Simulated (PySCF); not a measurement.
Gas-phase reaction: SnHF3 → SnF2 + HF

Energies from PySCF (xtb for GFN2), thermal terms from the rigid-rotor harmonic-oscillator model, ideal gas at 1 bar. † marks an energy on the PBE0/def2-TZVP geometry and frequencies; other levels use their own. All species are closed-shell singlets. Sn: scalar-relativistic def2 core potential, no spin-orbit coupling. SnHF3: computed as isolated molecules; such fragments, hydroxides, amides, oligomers or adducts are transient or little studied in the gas.

LDA/def2-TZVP† gives ΔH°(298 K) = 6 kJ.

Question: What do BLYP/def2-TZVP†, PBE0/def2-SVP†, GFN2-xTB give?

Answer: BLYP/def2-TZVP†: -36 kJ; PBE0/def2-SVP†: -5 kJ; GFN2-xTB: -165 kJ. For scale, ΔH°(298 K) is 6 kJ at this level, 2 kJ at ωB97M-V/def2-TZVP†, and runs from -165 to 22 kJ over the 18 levels computed.
